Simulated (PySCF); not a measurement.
Gas-phase reaction: 2 TaF₅ + 3 O₂ ⇌ 2 TaOF₃ + 4 FO

Energies from PySCF, thermal terms from the rigid-rotor harmonic-oscillator model, ideal gas at 1 bar. † marks an energy on the PBE0/def2-TZVP geometry and frequencies. MP2 freezes the core. Open shells (unrestricted): O₂ (multiplicity 3), FO (multiplicity 2); the rest are closed-shell singlets. Spin-orbit splitting is ignored; it lowers the true energy and changes the entropy of FO. Ta: scalar-relativistic def2 core potential, no spin-orbit coupling. TaOF₃: computed as isolated molecules; such fragments, hydroxides, amides, oligomers or adducts are transient or little studied in the gas. MP2 isn't extrapolated to the basis-set limit.

BLYP/def2-TZVP† gives ΔH°(298 K) = 1303 kJ.

What do PBE/def2-TZVP†, MP2/def2-TZVPP†, r2SCAN/def2-TZVP† give?

PBE/def2-TZVP†: 1333 kJ; MP2/def2-TZVPP†: 1451 kJ; r2SCAN/def2-TZVP†: 1407 kJ. For scale, ΔH°(298 K) is 1303 kJ at this level, 1380 kJ at ωB97M-V/def2-TZVP†, and runs from 1303 to 1497 kJ over the 18 levels computed.
